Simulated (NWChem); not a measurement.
A series in which one site is exchanged, each optimised at PBE0/def2-SVP with NWChem, gas phase unless a solvent is named. Some are not confirmed as minima by frequencies. def2 effective core potentials on I; no spin-orbit coupling.

A: [CH3][Al]([I])[I] (CH$_{3}$AlI$_{2}$; site = I)
B: [CH3][Al]([F])[I] (CH$_{3}$AlFI; site = F)
C: [CH3][AlH][I] (CH$_{4}$AlI; site = H)
D: [CH3][Al]([Cl])[I] (CH3AlClI; site = Cl)

| quantity | A | B | C | D |
|---|---|---|---|---|
| orbital gap (eV), PBE0/def2-SVP | 6.06 | 6.95 | 5.97 | ? |
| vertical ionisation energy, ΔSCF, B3LYP/def2-SVP (eV) | 9.35 | 10.04 | 9.49 | ? |
| static polarisability, B3LYP/def2-SVPD (bohr³) | 112.8 | 73.1 | 78.0 | ? |
| lowest singlet excitation, B3LYP/def2-SVPD, TDA (eV) | 4.68 | 5.37 | 4.53 | ? |

Task: What belongs in the gaps?

Result: 
- orbital gap (eV), PBE0/def2-SVP, D: 6.58
- vertical ionisation energy, ΔSCF, B3LYP/def2-SVP (eV), D: 9.87
- static polarisability, B3LYP/def2-SVPD (bohr³), D: 88.5
- lowest singlet excitation, B3LYP/def2-SVPD, TDA (eV), D: 5.07
